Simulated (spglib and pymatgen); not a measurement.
Simulated powder pattern, Cu Kα, λ = 1.54184 Å (kinematic, ideal powder, no thermal factors, no anomalous dispersion; the 14 strongest lines at most, above 1 %, up to 2θ = 90°):

```csv
2θ (°),I/Imax (%)
17.79,26
20.57,13
27.33,27
29.07,21
30.90,13
35.88,100
44.39,21
45.80,22
46.59,18
48.18,25
48.30,18
67.40,14
69.36,13
72.54,12
```

### Question
Pick the candidate that matches the pattern.
A. Sc2Co3Si5, Ibam (No. 72), a = 9.4104 Å, b = 10.8979 Å, c = 5.3926 Å, α = β = γ = 90.00°
B. Sc5Si7Pt9, P-6 (No. 174), a = b = 9.9709 Å, c = 3.8990 Å, α = β = 90.00°, γ = 120.00°
C. Sc4Si2Pt7, Pbam (No. 55), a = 6.5097 Å, b = 16.2809 Å, c = 3.9951 Å, α = β = γ = 90.00°
D. Sc3Si3Ru, Pnma (No. 62), a = 11.7285 Å, b = 3.9985 Å, c = 10.3094 Å, α = β = γ = 90.00°

### Answer
B, Sc5Si7Pt9, P-6 (No. 174), a = b = 9.9709 Å, c = 3.8990 Å, α = β = 90.00°, γ = 120.00°

Other candidates: Sc4Si2Pt7, DFT-relaxed, Materials Project mp-1193821; Sc3Si3Ru, DFT-relaxed, Materials Project mp-1193608; Sc2Co3Si5, DFT-relaxed, Materials Project mp-1189893.

Coordinates from mp-13573 of the Materials Project (computed, not measured). By spglib and pymatgen, symprec 0.01 Å.
